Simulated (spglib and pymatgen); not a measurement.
**VBiPbO₅: a form to analyse**

```
CELL_PARAMETERS angstrom
      5.70767     0.00000     0.00000
     -0.90334     7.11552     0.00000
     -2.71981    -2.45412     6.21496
ATOMIC_POSITIONS crystal
  V  0.65536 0.65198 0.34824
  V  0.34464 0.34802 0.65176
  Bi 0.08052 0.25514 0.03038
  Bi 0.91948 0.74486 0.96962
  Pb 0.31825 0.88533 0.68649
  Pb 0.68175 0.11467 0.31351
  O  0.75869 0.00148 0.98082
  O  0.24131 0.99852 0.01918
  O  0.13656 0.20731 0.71588
  O  0.86344 0.79269 0.28412
  O  0.16351 0.30837 0.38345
  O  0.83649 0.69163 0.61655
  O  0.45152 0.60401 0.80878
  O  0.54848 0.39599 0.19122
  O  0.39279 0.74736 0.31364
  O  0.60721 0.25264 0.68636
```

Task: Give it as an XYZ file.

Result: 
```xyz
16
Lattice="5.7077 0.0000 0.0000 -0.9033 7.1155 0.0000 -2.7198 -2.4541 6.2150" Properties=species:S:1:pos:R:3 pbc="T T T"
V      2.2045     3.7846     2.1643
V     -0.1200     0.8768     4.0507
Bi     0.1465     1.7409     0.1888
Bi     1.9380     2.9205     6.0262
Pb    -0.8504     4.6149     4.2665
Pb     2.9349     0.0465     1.9485
O      1.6614    -2.3965     6.0958
O      0.4231     7.0579     0.1192
O     -1.3549    -0.2817     4.4492
O      3.4394     4.9431     1.7658
O     -0.3882     1.2532     2.3831
O      2.4727     3.4082     3.8318
O     -0.1682     2.3130     5.0265
O      2.2527     2.3484     1.1884
O      0.7138     4.5481     1.9493
O      1.3708     0.1133     4.2657
```

Coordinates from mp-23642 of the Materials Project (computed, not measured). By spglib and pymatgen, symprec 0.01 Å.
